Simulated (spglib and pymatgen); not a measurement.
A powder of Eu(FeP)$_{2}$ is tetragonal.

Simulated powder pattern, Cu Kα, λ = 1.54184 Å (kinematic, ideal powder, no thermal factors, no anomalous dispersion; the 18 strongest lines at most, above 1 %, up to 2θ = 90°):

| 2θ (°) | I/Imax (%) |
|---|---|
| 24.98 | 59 |
| 33.17 | 27 |
| 33.56 | 9.8 |
| 34.42 | 90 |
| 37.58 | 100 |
| 48.20 | 41 |
| 48.55 | 17 |
| 55.04 | 15 |
| 59.76 | 19 |
| 60.56 | 34 |
| 62.19 | 35 |
| 70.54 | 13 |
| 70.82 | 11 |
| 80.21 | 7.9 |
| 80.91 | 7.5 |
| 82.79 | 19 |
| 84.75 | 5.5 |
| 89.16 | 10 |

Q: What lattice and cell parameters give these lines?

A: Centring I, a = b = 3.776 Å, c = 10.802 Å, α = β = γ = 90.00°. Lines: 24.98° (101), 33.17° (004), 33.56° (110), 34.42° (103), 37.58° (112), 48.20° (200), 48.55° (105), 55.04° (211), 59.76° (204), 60.56° (213), 62.19° (116), 70.54° (220), 70.82° (215), 80.21° (224), 80.91° (303), 82.79° (312), 84.75° (109), 89.16° (208). The structure behind the pattern has space group I4/mmm (No. 139); the lines alone need not fix it.

Coordinates from mp-20095 of the Materials Project (computed, not measured). (spglib and pymatgen; tolerance 0.01 Å.)
